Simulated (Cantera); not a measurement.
Reactions in the system F-N-Na

Cantera with NASA thermochemical tables; ideal gases at 1 bar, condensed phases pure. Values are per mole of reaction as written; species without (g) are pure solids or liquids, kept so even where they would boil at 1 bar.

2 NF3(g) + 6 Na(g) → 6 NaF + N2(g)

| T (K) | ΔH° (kJ) | ΔS° (J/K) | ΔG° (kJ) | log10 K |
|---|---|---|---|---|
| 1575 | -3493.4 | -626.2 | -2507.2 | 83.15 |
| 1600 | -3489.7 | -623.8 | -2491.6 | 81.34 |
| 1625 | -3486.0 | -621.5 | -2476.0 | 79.59 |
| 1650 | -3482.3 | -619.3 | -2460.5 | 77.89 |
| 1675 | -3478.6 | -617.1 | -2445.0 | 76.25 |
| 1700 | -3475.0 | -614.9 | -2429.6 | 74.65 |
| 1725 | -3471.3 | -612.8 | -2414.3 | 73.11 |
| 1750 | -3467.7 | -610.7 | -2399.0 | 71.60 |
| 1775 | -3464.2 | -608.7 | -2383.8 | 70.15 |
| 1800 | -3460.6 | -606.7 | -2368.6 | 68.73 |
| 1825 | -3457.1 | -604.7 | -2353.4 | 67.36 |
